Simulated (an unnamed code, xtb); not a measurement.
System: C2H2 (charge 0, singlet). SMILES: [C][CH2]
Structure (B3LYP-D3(BJ)/def2-TZVP (unnamed code) minimum search):
```xyz
4

C      0.0080     0.0026    -0.4744
C     -0.0137    -0.0045     0.8162
H      0.9085     0.2952    -1.0090
H     -0.8741    -0.2838    -1.0421
```
Charge 0, spin multiplicity 1.

Harmonic wavenumbers from GFN2-xTB (xtb, at its own minimum), cm⁻¹: 285, 825, 1166, 1739, 3033, 3039.

Problem. Give the harmonic wavenumbers at B3LYP-D3(BJ)/def2-TZVP (unnamed code, finite differences of forces, unscaled).

Solution. 354, 758, 1220, 1715, 3119, 3195 cm⁻¹. Zero-point energy 14.8 kcal/mol.

Problem. From these and the geometry, give the ideal-gas thermochemistry at 298.15 K and 1 atm (rigid rotor, harmonic oscillator).

Solution. Point group C2v, rotational symmetry number 2. Rotational constants 285.3, 39.89, 35 GHz. S(trans) 35.71, S(rot) 15.96, S(vib) 1.44, S(elec, spin only) 0.00, S 53.1 cal/(mol K). H(298) - H(0) 2.66 kcal/mol; G - E(el) 1.6 kcal/mol.
